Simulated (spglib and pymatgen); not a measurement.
Simulated powder pattern, Cu Kα1, λ = 1.54056 Å (kinematic, ideal powder, no thermal factors, no anomalous dispersion; the 14 strongest lines at most, above 1 %, up to 2θ = 90°):

```
2θ (°)  I/Imax (%)
------  ----------
13.90           14
30.36           13
36.61           23
37.34           23
41.78          100
42.57           45
44.37           64
46.72           11
53.18          9.9
55.25           21
63.17           11
69.45           20
82.48          6.9
85.94           16
```

**Question.** Pick the candidate that matches the pattern.
A) V2O5, Pnma (No. 62), a = 9.9843 Å, b = 3.5724 Å, c = 9.9715 Å, α = β = γ = 90.00°
B) V5Ga3, P6₃/mcm (No. 193), a = b = 7.3513 Å, c = 4.9046 Å, α = β = 90.00°, γ = 120.00°
C) VO2, C2/m (No. 12), a = 9.1386 Å, b = 5.9254 Å, c = 4.6186 Å, α = γ = 90.00°, β = 91.02°
D) GaN, F-43m (No. 216), a = b = c = 4.5070 Å, α = β = γ = 90.00°

**Answer.** B, V5Ga3, P6₃/mcm (No. 193), a = b = 7.3513 Å, c = 4.9046 Å, α = β = 90.00°, γ = 120.00°

Other candidates: GaN, DFT-relaxed, Materials Project mp-830; V2O5, DFT-relaxed, Materials Project mp-25288; VO2, DFT-relaxed, Materials Project mp-1100908.

Structure: Materials Project mp-1190304, relaxed with DFT. By spglib and pymatgen, symprec 0.01 Å.
